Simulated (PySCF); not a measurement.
The scaffold CF3-X carries different groups X. Isolated molecules, 0 K electronic values unless said otherwise. Strings in code marks are SMILES.

The T1 excitation (TDA) from two functionals at the same geometries (B3LYP-D3(BJ)/def2-TZVP), both in PySCF: PBE-D3(BJ)/def2-TZVP and ωB97X-D3(BJ)/def2-TZVP. Excitations are Tamm–Dancoff values on a coarser integration grid. The basis has no diffuse functions, so Rydberg states are missing or too high.

```tsv
species	ωB97X-D3(BJ)/def2-TZVP (eV)
X = H (`FC(F)F`)	11.27
X = methyl	11.31
X = chloro (`FC(F)(Cl)F`)	7.08
X = iodo	4.10
```

Q: What does PBE-D3(BJ)/def2-TZVP give for each?

A: 
- X = H (`FC(F)F`): 10.07
- X = methyl: 9.63
- X = chloro (`FC(F)(Cl)F`): 6.74
- X = iodo: 3.86
Over these rows, drawn at random from the members with no instability flagged (it was tested for open shells, ions and some series alone), PBE minus ωB97X-D3(BJ): mean -0.86 eV, from -1.68 eV to -0.24 eV.
